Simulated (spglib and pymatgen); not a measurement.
Space group Pbcm (No. 57); a = 7.683 Å, b = 6.159 Å, c = 12.197 Å, α = β = γ = 90.00°

| atom | site | symmetry | x | y | z |
|---|---|---|---|---|---|
| K | 4c | 2.. | 0.1375 | 0.2500 | 0.0000 |
| K | 4d | ..m | 0.3946 | 0.4439 | 0.2500 |
| Re | 4c | 2.. | 0.6360 | 0.2500 | 0.0000 |
| Re | 4d | ..m | 0.1073 | 0.8779 | 0.2500 |
| N | 4d | ..m | 0.0855 | 0.1857 | 0.2500 |
| N | 8e | 1 | 0.2258 | 0.7998 | 0.1240 |
| N | 4b | -1 | 0.5000 | 0.5000 | 0.5000 |

Question: Expand the sites to the full conventional cell.

Answer: 32 atoms, in fractional coordinates:

| atom | x | y | z |
|---|---|---|---|
| K | 0.1375 | 0.2500 | 0.0000 |
| K | 0.1375 | 0.2500 | 0.5000 |
| K | 0.8625 | 0.7500 | 0.0000 |
| K | 0.8625 | 0.7500 | 0.5000 |
| K | 0.3946 | 0.0561 | 0.7500 |
| K | 0.3946 | 0.4439 | 0.2500 |
| K | 0.6054 | 0.5561 | 0.7500 |
| K | 0.6054 | 0.9439 | 0.2500 |
| Re | 0.3640 | 0.7500 | 0.0000 |
| Re | 0.3640 | 0.7500 | 0.5000 |
| Re | 0.6360 | 0.2500 | 0.0000 |
| Re | 0.6360 | 0.2500 | 0.5000 |
| Re | 0.1073 | 0.6221 | 0.7500 |
| Re | 0.1073 | 0.8779 | 0.2500 |
| Re | 0.8927 | 0.1221 | 0.7500 |
| Re | 0.8927 | 0.3779 | 0.2500 |
| N | 0.0855 | 0.1857 | 0.2500 |
| N | 0.0855 | 0.3143 | 0.7500 |
| N | 0.9145 | 0.6857 | 0.2500 |
| N | 0.9145 | 0.8143 | 0.7500 |
| N | 0.2258 | 0.7002 | 0.6240 |
| N | 0.2258 | 0.7002 | 0.8760 |
| N | 0.2258 | 0.7998 | 0.1240 |
| N | 0.2258 | 0.7998 | 0.3760 |
| N | 0.7742 | 0.2002 | 0.6240 |
| N | 0.7742 | 0.2002 | 0.8760 |
| N | 0.7742 | 0.2998 | 0.1240 |
| N | 0.7742 | 0.2998 | 0.3760 |
| N | 0.5000 | 0.0000 | 0.0000 |
| N | 0.5000 | 0.0000 | 0.5000 |
| N | 0.5000 | 0.5000 | 0.0000 |
| N | 0.5000 | 0.5000 | 0.5000 |

Coordinates from mp-1080849 of the Materials Project (computed, not measured). By spglib and pymatgen, symprec 0.01 Å.
